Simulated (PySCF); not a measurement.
Gas-phase reaction: AlCH₃ + 2 H = AlH₃ + CH₂

Method: PySCF energies plus ideal-gas RRHO corrections (1 bar). † marks an energy on the PBE0/def2-TZVP geometry and frequencies; other levels use their own. Open shells (unrestricted): H (multiplicity 2), CH₂ (multiplicity 3); the rest are closed-shell singlets. B3LYP is the form with VWN-RPA correlation. AlCH₃, AlH₃: computed as isolated molecules; such fragments, hydroxides, amides, oligomers or adducts are transient or little studied in the gas.

PBE0/def2-TZVP gives ΔH°(298 K) = -85 kJ.

What do ωB97M-V/def2-TZVP†, B3LYP/def2-TZVP†, PBE0/def2-QZVP† give?

ωB97M-V/def2-TZVP†: -88 kJ; B3LYP/def2-TZVP†: -109 kJ; PBE0/def2-QZVP†: -86 kJ. For scale, ΔH°(298 K) is -85 kJ at this level, -88 kJ at ωB97M-V/def2-TZVP†, and runs from -253 to -53 kJ over the 20 levels computed († marks an energy on the PBE0/def2-TZVP geometry).
